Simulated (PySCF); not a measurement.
Si(CCH)2(H)(OH) (C₄H₄OSi), SMILES [SiH](C#C)(C#C)O.

Coordinates come from a TPSSh-D3(BJ)/def2-SVP optimisation. The structure was generated by enumeration, and PubChem lists no compound with its InChIKey, so it may never have been made. The values are those of a single conformer.

Computed with r2SCAN/def2-TZVP run with PySCF.

Isolated molecule, no solvent.

Computed frontier levels, gap, dipole moment and polarisability:
```yaml
highest_occupied_level: -7.23 eV
lowest_empty_level: -1.67 eV
orbital_gap: 5.56 eV
dipole_moment: 1.94 D
quadrupole, principal values (traceless, Buckingham form, about the centre of nuclear charge): -6.07, -1.70, 7.77 D·Å
mean_static_polarisability: 69.3 bohr³ (10.26 Å³)
polarisability_principal_values: 49.2, 66.9, 91.7 bohr³
```
